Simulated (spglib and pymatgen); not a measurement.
```
CELL_PARAMETERS angstrom
      5.83453    -2.59184     0.00000
      5.83453     2.59184     0.00000
     -4.02500     0.00000     9.60390
ATOMIC_POSITIONS crystal
  K  0.39444 0.39444 0.10299
  K  0.60879 0.60879 0.90107
  K  0.74950 0.74950 0.33279
  K  0.25667 0.25667 0.67023
  K  0.50740 0.50740 0.50469
  As 0.09764 0.09764 0.10870
  As 0.90533 0.90533 0.89419
  As 0.04561 0.04561 0.31235
  As 0.95831 0.95831 0.69101
```

### Question
Give the reciprocal lattice vectors (with 2π) and the volume of the Brillouin zone.

### Answer
rows in 1/Å:
```
 0.5384  -1.2121   0.2257
 0.5384   1.2121   0.2257
 0.0000   0.0000   0.6542
```

Zone volume 0.8540 Å⁻³.

### Question
Reduce the Γ-centred 5×5×3 Monkhorst–Pack mesh by symmetry and time reversal: how many points are left?

### Answer
24 of 75.

Coordinates from mp-1223503 of the Materials Project (computed, not measured). By spglib and pymatgen, symprec 0.01 Å.
